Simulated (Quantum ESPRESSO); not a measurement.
```yaml
crystal:
  lattice:
    - [0.00000, 5.67746, 5.67746]
    - [5.67746, 0.00000, 5.67746]
    - [5.67746, 5.67746, 0.00000]
  atoms:
    - { symbol: K, position: [0.50000, 0.50000, 0.50000] }
    - { symbol: Cs, position: [0.75000, 0.75000, 0.75000] }
    - { symbol: Cs, position: [0.25000, 0.25000, 0.25000] }
    - { symbol: Y, position: [0.00000, 0.00000, 0.00000] }
    - { symbol: Cl, position: [0.76708, 0.23292, 0.23292] }
    - { symbol: Cl, position: [0.23292, 0.76708, 0.76708] }
    - { symbol: Cl, position: [0.23292, 0.76708, 0.23292] }
    - { symbol: Cl, position: [0.76708, 0.23292, 0.76708] }
    - { symbol: Cl, position: [0.23292, 0.23292, 0.76708] }
    - { symbol: Cl, position: [0.76708, 0.76708, 0.23292] }
```
The geometry is a computed Materials Project entry, not a measured one. It is Cs2KYCl6 in Fm-3m; whether this form has been observed was not checked. Stability against distortions was not tested. The run has no spin polarisation.

A lattice sum over point charges, one formal value an element (Cs +1, K +1, Y +3, Cl -1), with no Sternheimer factor, costs far less than a self-consistent run. Taken along the main axis of each site's self-consistent tensor, it gives:

```
site                          V along that axis, point charges (a.u.)
----------------------------  ---------------------------------------
Cl (atoms 5, 6, 7, 8, 9, 10)                                    0.041
```

How do the values of PBE PAW (JTH datasets; density from pw.x of a modified build of Quantum ESPRESSO, gradients reconstructed from it by a script) compare?


| site | Vzz, PAW (a.u.) | PAW over point charges |
|---|---|---|
| Cl | 0.335 | 8.1 |
  Cores are frozen. Against all-electron runs on small test molecules, this scheme's |Vzz| missed by −3 to −9 % on Cl.
